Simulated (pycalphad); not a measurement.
An equivalent pycalphad script:

```python
from pycalphad import Database, equilibrium, calculate, variables as v
import numpy as np
db = Database('COST507.tdb')
comps = ['AL', 'TI', 'VA']
phases = ['AL11TI5', 'AL2TI', 'AL3M_D022', 'ALM_D019', 'ALTI', 'BCC_A2', 'FCC_A1', 'HCP_A3', 'LIQUID']
eq = equilibrium(db, comps, phases, {v.X('TI'): 0.308, v.T: np.arange(2600, 499, -50), v.P: 101325, v.N: 1}, output=['HM', 'SM'])
```

Source of the numbers: pycalphad with the COST 507 light-alloy database (1999); pressure 1 atm. The data set is of 1999 and partly superseded. Amounts are mole fractions of atoms. Diffusion is slow at the low end, where real alloys seldom reach equilibrium.

Results at three of the temperatures:

```
T = 2600.00 K, P = 101325 Pa, N = 1 mol of atoms
G = -203178 J/mol, H = 64423 J/mol, S = 102.92 J/(mol K)  (SER reference)
chemical potentials (J/mol): Al -194512, Ti -222647
phase             fraction      x(Al)      x(Ti)
LIQUID              1.0000     0.6920     0.3080
```

```
T = 2500.00 K, P = 101325 Pa, N = 1 mol of atoms
G = -192956 J/mol, H = 60800 J/mol, S = 101.50 J/(mol K)  (SER reference)
chemical potentials (J/mol): Al -184316, Ti -212368
phase             fraction      x(Al)      x(Ti)
LIQUID              1.0000     0.6920     0.3080
```

```
T = 1150.00 K, P = 101325 Pa, N = 1 mol of atoms
G = -80257 J/mol, H = -13783 J/mol, S = 57.80 J/(mol K)  (SER reference)
chemical potentials (J/mol): Al -68063, Ti -107655
phase             fraction      x(Al)      x(Ti)
AL2TI               0.6897     0.6667     0.3333
AL3M_D022           0.3103     0.7483     0.2517
```

Changes of the phase set, refined by bisection:

| T (K) | phases above | phases below |
|---|---|---|
| 1651.6 | liquid | AL11TI5 + liquid |
| 1645.9 | AL11TI5 + liquid | AL11TI5 + AL3M_D022 |
| 1269.0 | AL11TI5 + AL3M_D022 | AL2TI + AL3M_D022 |

Database names, with the compositions (at.%) that they take in these runs: AL11TI5: Al 68 Ti 32; AL3M_D022: Al 73-75 Ti 25-27; AL2TI: Al 67 Ti 33.
